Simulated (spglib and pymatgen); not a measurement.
Film: ZrH, P4₂/mmc (No. 131), a = b = 3.2356 Å, c = 5.0015 Å, α = β = γ = 90.00°.

Substrate: Ge, Fd-3m, origin choice 1 (No. 227), a = b = c = 5.6749 Å, α = β = γ = 90.00°; face (001).

Question: How well do low-index faces of ZrH match Ge (001)? Give a small common cell within about 3 % in length and 1 % in angle.

Answer: One answer among several that fit: lattice matching after Zur and McGill, cells up to 250 Å², about 3 % in length and 1 % in angle, strain as put on the film; geometry alone, chemistry at the interface ignored.

```tsv
film face	film meshes	substrate meshes	area (Å²)	side 1 (Å)	side 2 (Å)	angle (°)	strain 1 (%)	strain 2 (%)
(001)	8	5	80.5	8.97	8.97	90.0	-2.0	-2.0
(100)	8	8	128.8	8.03	16.54	76.0	-1.9	+1.3
(110)	none	–	–	–	–	–	–	–
(101)	9	11	177.1	8.97	20.06	79.7	+2.0	-0.1
```

Ge: Structure: Materials Project mp-32, relaxed with DFT.

The structure is the DFT-relaxed one (GGA, GGA+U or r2SCAN) of Materials Project entry mp-697179. Analysis: spglib and pymatgen, 0.01 Å.
